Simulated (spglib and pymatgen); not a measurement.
A powder of Cs₂SrV₄O₁₂ is tetragonal.

Simulated powder pattern, Cu Kα, λ = 1.54184 Å (kinematic, ideal powder, no thermal factors, no anomalous dispersion; the 18 strongest lines at most, above 1 %, up to 2θ = 90°):

```json
[
 {"2θ (°)": "10.96", "I/Imax (%)": "6.5"},
 {"2θ (°)": "15.53", "I/Imax (%)": "16"},
 {"2θ (°)": "19.04", "I/Imax (%)": "19"},
 {"2θ (°)": "22.03", "I/Imax (%)": "17"},
 {"2θ (°)": "24.67", "I/Imax (%)": "6.3"},
 {"2θ (°)": "27.06", "I/Imax (%)": "100"},
 {"2θ (°)": "31.34", "I/Imax (%)": "13"},
 {"2θ (°)": "31.35", "I/Imax (%)": "33"},
 {"2θ (°)": "35.17", "I/Imax (%)": "17"},
 {"2θ (°)": "38.64", "I/Imax (%)": "8.6"},
 {"2θ (°)": "40.29", "I/Imax (%)": "8.2"},
 {"2θ (°)": "44.92", "I/Imax (%)": "13"},
 {"2θ (°)": "44.93", "I/Imax (%)": "14"},
 {"2θ (°)": "53.23", "I/Imax (%)": "13"},
 {"2θ (°)": "53.24", "I/Imax (%)": "24"},
 {"2θ (°)": "55.80", "I/Imax (%)": "12"},
 {"2θ (°)": "72.15", "I/Imax (%)": "9.3"},
 {"2θ (°)": "74.34", "I/Imax (%)": "6.9"}
]
```

What lattice and cell parameters give these lines?

Centring P, a = 8.0697 Å, b = 8.0697 Å, c = 5.7080 Å, α = 90.00°, β = 90.00°, γ = 90.00°. Lines: 10.96° (100), 15.53° (110)+(001), 19.04° (101), 22.03° (111)+(200), 24.67° (210), 27.06° (201), 31.34° (002), 31.35° (220), 35.17° (221)+(310), 38.64° (202), 40.29° (212), 44.92° (222), 44.93° (400), 53.23° (203), 53.24° (421), 55.80° (402), 72.15° (423), 74.34° (442)+(620). The structure behind the pattern has space group P4/mmm (No. 123); the lines alone need not fix it.

The structure is the DFT-relaxed one (GGA, GGA+U or r2SCAN) of Materials Project entry mp-18160. Worked out with spglib and pymatgen to 0.01 Å.
